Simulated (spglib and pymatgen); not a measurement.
Space group P2₁/c (No. 14); a = 5.470 Å, b = 5.397 Å, c = 5.481 Å, α = γ = 90.00°, β = 99.79°

```json
[
 {"atom": "Tm", "site": "4e", "symmetry": "1", "x": "0.6945", "y": "0.4744", "z": "0.2871"},
 {"atom": "O", "site": "4e", "symmetry": "1", "x": "0.4610", "y": "0.2470", "z": "0.4898"},
 {"atom": "F", "site": "4e", "symmetry": "1", "x": "0.0573", "y": "0.6748", "z": "0.3453"}
]
```

### Question
Decompose the zone-centre vibrations into irreducible representations and say which are IR or Raman active.

### Answer
Point group 2/m, 12 atoms in the primitive cell, 36 modes. Γ = 9Ag + 9Bg + 9Au + 9Bu. Acoustic: Au + 2Bu. IR active: 8Au + 7Bu. Raman active: 9Ag + 9Bg. Silent: none. (Labels as in phonopy's character tables, standard setting.)

### Question
Which tensor components does the point group allow?

### Answer
| Property | Value |
|---|---|
| Point group | 2/m |
| Centre of inversion | yes |
| Chiral (Sohncke) group | no |
| Spontaneous polarisation | forbidden |
| Dielectric tensor | 4 independent; non-zero ε11, ε22, ε33, ε13 |
| Piezoelectric tensor | all zero |
| Elastic tensor | 13 independent; non-zero C11, C12, C13, C15, C22, C23, C25, C33, C35, C44, C46, C55, C66 |

(Cartesian frame: b along y, a along x; Voigt indices.)

The structure is the DFT-relaxed one (GGA, GGA+U or r2SCAN) of Materials Project entry mp-1207669. Worked out with spglib and pymatgen to 0.01 Å.
